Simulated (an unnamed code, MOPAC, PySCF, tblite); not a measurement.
Potential energy curve for SMILES CC=O. The C2–H7 bond (C2 also carries C, O; H7 carries nothing else) is varied alone, starting from the PBE0/def2-TZVP optimised geometry.

Computed with: PM7, restricted, heats of formation (MOPAC); RKS-B3LYP/6-31G* = restricted B3LYP/6-31G*, spherical d (PySCF); GFN2-xTB, 300 K electronic temperature (tblite); MRCISD+Q = FIC MRCISD+Q on CASSCF(2,2)/cc-pVTZ, frozen core in the unnamed code.

Energies relative to the lowest point of each curve near equilibrium, in kcal/mol; the last columns give the difference from MRCISD+Q:

| R / Å | PM7 | RKS-B3LYP/6-31G* | GFN2-xTB | MRCISD+Q | PM7 − MRCISD+Q | RKS-B3LYP/6-31G* − MRCISD+Q | GFN2-xTB − MRCISD+Q |
|---|---|---|---|---|---|---|---|
| 0.88 | 16.5 | 30.9 | 28.0 | 28.7 | -12.2 | 2.2 | -0.7 |
| 0.95 | 7.4 | 13.0 | 11.2 | 11.7 | -4.4 | 1.3 | -0.6 |
| 0.99 | 3.9 | 6.8 | 5.6 | 6.0 | -2.1 | 0.9 | -0.4 |
| 1.06 | 0.5 | 1.2 | 0.8 | 0.8 | -0.3 | 0.3 | -0.1 |
| 1.09 | 0.0 | 0.2 | 0.1 | 0.1 | -0.1 | 0.1 | 0.0 |
| 1.11 | 0.0 | 0.0 | 0.0 | 0.0 | 0.0 | 0.0 | 0.0 |
| 1.14 | 0.4 | 0.2 | 0.3 | 0.3 | 0.0 | -0.2 | 0.0 |
| 1.18 | 1.6 | 1.2 | 1.4 | 1.5 | 0.0 | -0.4 | -0.2 |
| 1.22 | 3.5 | 2.9 | 3.1 | 3.4 | 0.0 | -0.6 | -0.4 |
| 1.27 | 6.8 | 5.8 | 5.8 | 6.6 | 0.2 | -0.8 | -0.8 |
| 1.38 | 16.8 | 14.0 | 13.3 | 15.2 | 1.6 | -1.2 | -1.9 |
| 1.51 | 31.6 | 25.1 | 23.5 | 26.7 | 4.9 | -1.7 | -3.2 |
| 1.65 | 49.0 | 37.2 | 35.0 | 39.0 | 10.0 | -1.8 | -4.0 |
| 1.83 | 70.9 | 51.8 | 49.3 | 53.1 | 17.8 | -1.3 | -3.8 |
| 2.02 | 91.8 | 65.6 | 63.1 | 65.5 | 26.3 | 0.2 | -2.4 |
| 2.26 | 113.9 | 80.7 | 77.8 | 77.2 | 36.7 | 3.6 | 0.6 |
| 2.45 | 127.9 | 90.9 | 87.2 | 83.7 | 44.2 | 7.2 | 3.6 |
| 2.74 | 143.8 | 103.6 | 98.0 | 89.9 | 53.9 | 13.7 | 8.1 |
| 3.00 | 153.8 | 112.7 | 104.5 | 92.9 | 61.0 | 19.8 | 11.6 |
| 3.32 | 162.5 | 121.4 | 109.4 | 94.6 | 67.8 | 26.7 | 14.7 |
| 3.83 | 171.4 | 130.8 | 112.4 | 95.7 | 75.7 | 35.1 | 16.7 |

PM7 is furthest from MRCISD+Q at 3.83 (75.7 kcal/mol, above); its mean absolute difference over the points is 20.0 kcal/mol.

RKS-B3LYP/6-31G* is furthest from MRCISD+Q at 3.83 (35.1 kcal/mol, above); its mean absolute difference over the points is 5.7 kcal/mol.

GFN2-xTB is furthest from MRCISD+Q at 3.83 (16.7 kcal/mol, above); its mean absolute difference over the points is 3.5 kcal/mol.

The restricted form behind PM7, RKS-B3LYP/6-31G* keeps the bonding electrons paired and can't separate into open-shell fragments.
